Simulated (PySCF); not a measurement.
Gas-phase reaction: C₄H₁₀ (n-butane) ⇌ C₄H₆ (butadiene) + 4 H

Computed with PySCF and rigid-rotor harmonic-oscillator thermochemistry at 1 bar. The comparison is the NASA 1993 polynomial table, which mixes measured and estimated data. † marks an energy on the PBE0/def2-TZVP geometry and frequencies; other levels use their own. MP2 and CCSD(T) freeze the core. 6-31G* has spherical d functions here. Open shells (unrestricted): H (multiplicity 2); the rest are closed-shell singlets. B3LYP is the form with VWN-RPA correlation. MP2 isn't extrapolated to the basis-set limit. CCSD(T) isn't extrapolated to the basis-set limit.

| level | ΔH°(298 K), kJ |
|---|---|
| table | 1107.8 |
| B3LYP/6-31G* | [?] |
| B3LYP/def2-TZVP† | 1091.1 |
| CCSD(T)/def2-SVP† | 1077.9 |
| M06-2X/def2-TZVP† | [?] |
| MP2/def2-SVP† | [?] |
| MP2/def2-TZVPP† | 1070.9 |
| PBE/def2-SVP | 1072.9 |
| PBE/def2-TZVP† | 1064.0 |
| PBE0/def2-SVP† | 1100.4 |
| r2SCAN/def2-TZVP† | [?] |
| LDA/def2-TZVP† | 1200.6 |

Q: Some entries are withheld; supply them.

A: 
- B3LYP/6-31G*, ΔH°(298 K), kJ: 1119.5
- M06-2X/def2-TZVP†, ΔH°(298 K), kJ: 1101.4
- MP2/def2-SVP†, ΔH°(298 K), kJ: 1047.5
- r2SCAN/def2-TZVP†, ΔH°(298 K), kJ: 1096.0
